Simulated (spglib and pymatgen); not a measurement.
```cif
data_As2Se6Y8
_chemical_formula_sum 'Y8 As2 Se6'
_space_group_name_H-M_alt 'I4/mmm'
_space_group_IT_number 139
_space_group_name_Hall '-I 4 2'
_cell_length_a 5.77150
_cell_length_b 5.77150
_cell_length_c 11.58080
_cell_angle_alpha 90.000
_cell_angle_beta 90.000
_cell_angle_gamma 90.000
loop_
_atom_site_label
_atom_site_type_symbol
_atom_site_symmetry_multiplicity
_atom_site_Wyckoff_symbol
_atom_site_fract_x
_atom_site_fract_y
_atom_site_fract_z
_atom_site_occupancy
Y1 Y 4 e 0.00000 0.00000 0.24194 1
Y2 Y 4 c 0.00000 0.50000 0.00000 1
As1 As 2 a 0.00000 0.00000 0.00000 1
Se1 Se 4 d 0.00000 0.50000 0.25000 1
Se2 Se 2 b 0.00000 0.00000 0.50000 1
```

Q: What layers does a cut along (100) meet, and what is the surface unit cell?

A: Surface mesh 5.771 Å × 11.581 Å, angle 90.0°, area 66.84 Å². The stacking repeats (up to a lateral shift) every 2.886 Å. Layers (atoms within 0.1 Å grouped), per mesh:

| layer | height (Å) | atoms | gap to next (Å) |
|---|---|---|---|
| 1 | 0.00 | As Se3 Y4 | 2.89 |

Coordinates from mp-38494 of the Materials Project (computed, not measured). Analysis: spglib and pymatgen, 0.01 Å.
